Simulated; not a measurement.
Some atoms of an NVE trajectory of Ta (bcc), cell Ta54, started from the crystal [in the run: it stayed crystalline; mean temperature 289 K (target 300 K); density 16.32 g/cm³, volume +2 % from the start crystal's]; time step 4.0 fs, velocity Verlet. These are PBE (plane waves, PAW) values and carry that method's errors. On the run's last frame a denser k-mesh moved the forces by 0.072 eV/Å rms, the static pressure by -0.09 GPa and the free energy by 12 meV/atom, which is about how far such values are converged.

| atom | mass (u) | x y z (Å) | v (Å/fs) | F (eV/Å) |
|---|---|---|---|---|
| Ta7 | 180.948 | -0.05970 3.37153 -0.12171 | 0.000138 -0.001414 0.000699 | 0.1855 -0.4486 0.3943 |
| Ta24 | 180.948 | 4.91559 1.67206 8.29067 | -0.000893 0.001737 0.001193 | 0.2264 -0.0675 -0.0333 |
| Ta27 | 180.948 | 3.26148 3.33026 3.30929 | 0.000549 -0.001233 -0.002246 | 0.0791 -0.5703 -0.4166 |
| Ta29 | 180.948 | 3.33847 3.27125 6.52077 | 0.000820 -0.000195 -0.001299 | -0.3927 -0.1273 0.7080 |
| Ta39 | 180.948 | 6.61676 -0.06434 3.27531 | 0.001177 -0.000374 0.000561 | -0.0037 0.0524 0.0458 |
| Ta52 | 180.948 | 8.31238 8.23213 4.84740 | -0.000020 0.000787 0.000532 | -0.4732 0.0304 0.7528 |

### Question
Give their positions one step later.

### Answer
x' = x + vΔt + FΔt²/(2m), with 1 eV/(Å·u) = 0.0096485 Å/fs².
```csv
atom,x' y' z' (Å)
Ta7,-0.05907 3.36568 -0.11874
Ta24,4.91211 1.67898 8.29543
Ta27,3.26371 3.32509 3.30013
Ta29,3.34159 3.27042 6.51588
Ta39,6.62147 -0.06582 3.27757
Ta52,8.31210 8.23529 4.84985
```
